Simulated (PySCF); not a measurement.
Gas-phase reaction: C3H6 (cyclic) = C3H4 (allene) + H2

Computed with PySCF (xtb for GFN2) and rigid-rotor harmonic-oscillator thermochemistry at 1 bar. 'Table' is the NASA 1993 thermochemical table (part measured, part estimated). † marks an energy on the PBE0/def2-TZVP geometry and frequencies; other levels use their own. MP2 and CCSD(T) freeze the core. 6-31G* has spherical d functions here. All species are closed-shell singlets. MP2 isn't extrapolated to the basis-set limit. CCSD(T) isn't extrapolated to the basis-set limit.

| level | ΔH°(298 K), kJ |
|---|---|
| table | 137.6 |
| BLYP/def2-TZVP† | ? |
| CCSD(T)/def2-SVP† | ? |
| GFN2-xTB | 199.8 |
| HF/6-31G* | 150.7 |
| HF/def2-TZVP† | 128.6 |
| M06-2X/def2-TZVP† | 145.0 |
| MP2/def2-SVP† | ? |
| PBE/def2-SVP | 151.1 |
| PBE0/def2-QZVP† | 157.7 |
| PBE0/def2-TZVP | 157.3 |
| r2SCAN/def2-TZVP† | ? |

Q: Some entries are withheld; supply them.

A: 
- BLYP/def2-TZVP†, ΔH°(298 K), kJ: 85.0
- CCSD(T)/def2-SVP†, ΔH°(298 K), kJ: 148.6
- MP2/def2-SVP†, ΔH°(298 K), kJ: 166.9
- r2SCAN/def2-TZVP†, ΔH°(298 K), kJ: 136.8
